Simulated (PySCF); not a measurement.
Gas-phase reaction: 3 HSiNH2 + 6 H → trisilylamine + 2 NH3

Energies from PySCF, thermal terms from the rigid-rotor harmonic-oscillator model, ideal gas at 1 bar. † marks an energy on the PBE0/def2-TZVP geometry and frequencies; other levels use their own. MP2 freezes the core. 6-31G* has spherical d functions here. Open shells (unrestricted): H (multiplicity 2); the rest are closed-shell singlets. B3LYP is the form with VWN-RPA correlation. HSiNH2: computed as isolated molecules; such fragments, hydroxides, amides, oligomers or adducts are transient or little studied in the gas. MP2 isn't extrapolated to the basis-set limit; its ΔH°(298 K) is -1680.8 kJ in def2-SVP and -1764.5 kJ in def2-TZVPP. The harmonic model lacks anharmonicity and excited electronic states, which grow with temperature; levels with a mode under 35 cm⁻¹ are left out. Internal rotation in HSiNH2, trisilylamine is treated as a harmonic vibration of one conformer, which makes the entropy rough.

ΔH° and ΔS° at 298 K: B3LYP/6-31G* -1738 kJ, -671 J/K; B3LYP/def2-TZVP† -1770 kJ, -673 J/K; HF/6-31G* -1473 kJ, -682 J/K; HF/def2-TZVP† -1516 kJ, -673 J/K; MP2/def2-SVP† -1681 kJ, -673 J/K; MP2/def2-TZVPP† -1765 kJ, -673 J/K.

Problem. With the heat capacities included, give log10 K (1 bar) at 600, 1000, 1800, 2000, 2500 K from B3LYP/6-31G*, B3LYP/def2-TZVP†, HF/6-31G*, HF/def2-TZVP†, MP2/def2-SVP†, MP2/def2-TZVPP†.

Solution. 
```tsv
T (K)	B3LYP/6-31G*	B3LYP/def2-TZVP†	HF/6-31G*	HF/def2-TZVP†	MP2/def2-SVP†	MP2/def2-TZVPP†
600	115.5	118.3	91.9	96.2	110.5	117.8
1000	54.2	55.8	39.6	42.5	51.2	55.5
1800	13.1	14.0	4.6	6.6	11.4	13.8
2000	7.9	8.8	0.2	2.1	6.4	8.6
2500	-1.3	-0.6	-7.6	-5.9	-2.5	-0.7
```
